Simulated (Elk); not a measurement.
Worked example: self-consistent single point of CaO (I4mm, 2 atoms in the cell) in Elk.

Level of theory: PBE, all-electron FP-LAPW, Elk's shipped species files, APW+lo basis with extra local orbitals run with Elk 10.2.4.

```yaml
crystal:
  lattice:
    - [0.00000, 2.41222, 2.41222]
    - [2.41222, 0.00000, 2.41222]
    - [2.41222, 2.41222, 0.00000]
  atoms:
    - { symbol: Ca, position: [0.01036, 0.01036, 0.98964] }
    - { symbol: O, position: [0.50000, 0.50000, 0.50000] }
```

Reference input (self-consistent single point, DFT, PBE, all-electron FP-LAPW, Elk's shipped species files, APW+lo basis with extra local orbitals): xctype = 20; rgkmax = 8; swidth = 0.000734986 Ha; ngridk = 4 4 4; gmaxvr = 14 1/bohr; nxlo = 2; lorbcnd = true; lmaxi = 3; maxscl = 100. This run's input differs from it in these lines:

```diff
@@ -48,3 +48,3 @@
 ngridk
-  4 4 4
+  10 10 10
```

Log, with long lists cut:

```
│ Self-consistent loop started │
│ Loop number : 1 │
 total energy                :     -760.747259940
│ Loop number : 2 │
 total energy                :     -760.670938141
RMS change in Kohn-Sham potential (target) :    1.180823741     (  0.1000000000E-05)
Absolute change in total energy (target)   :   0.7632179855E-01 (  0.1000000000E-03)
│ Loop number : 3 │
 total energy                :     -760.605469100
RMS change in Kohn-Sham potential (target) :    1.155281674     (  0.1000000000E-05)
Absolute change in total energy (target)   :   0.8454949119E-01 (  0.1000000000E-03)
│ Loop number : 4 │
   [... lines left out ...]
Absolute change in total energy (target)   :   0.7798742200E-03 (  0.1000000000E-03)
│ Loop number : 14 │
 total energy                :     -755.867978797
RMS change in Kohn-Sham potential (target) :   0.2039964904E-05 (  0.1000000000E-05)
Absolute change in total energy (target)   :   0.2384814389E-03 (  0.1000000000E-03)
│ Loop number : 15 │
 total energy                :     -755.867961261
RMS change in Kohn-Sham potential (target) :   0.6693300537E-06 (  0.1000000000E-05)
Absolute change in total energy (target)   :   0.7715603886E-04 (  0.1000000000E-03)
Convergence targets achieved

│ Loop number : 16 │

Energies :
 Fermi                       :     0.167407952222
 total energy                :     -755.867958985

Density of states at Fermi energy :   0.1357443800E-06
 (states/Hartree/unit cell)

Estimated indirect band gap :   0.1352702088
 from k-point      1 to k-point     41
Estimated direct band gap   :   0.1488181913
 at k-point     41

Charges :
 core                        :    12.00000000
 valence                     :    16.00000000
 interstitial                :    2.030054556
 muffin-tins (core leakage)
  species :    1 (Ca)
   atom    1                 :    18.28108942     (  0.1967036489E-07)
  species :    2 (O)
   atom    1                 :    7.688856023     (  0.8431850995E-08)
 total in muffin-tins        :    25.96994544
 total calculated charge     :    28.01685020
 total charge                :    28.00000000
 error                       :   0.1685020358E-01

│ Self-consistent loop stopped │
```

The run converged in 16 iterations. The count includes the last loop, which Elk runs after its targets are met. Against the reference run the free energy falls by 1.6 meV/atom and the gap on the mesh hardly changes (3.674 to 3.681 eV).

The starting cell has typed, rounded lattice constants, without a prior relaxation at this level. Its lattice was rescaled by up to half a per cent. One atom was moved a little off its site on purpose. Values depend on the basis (sphere radii, cutoffs, local orbitals), which need not be converged.
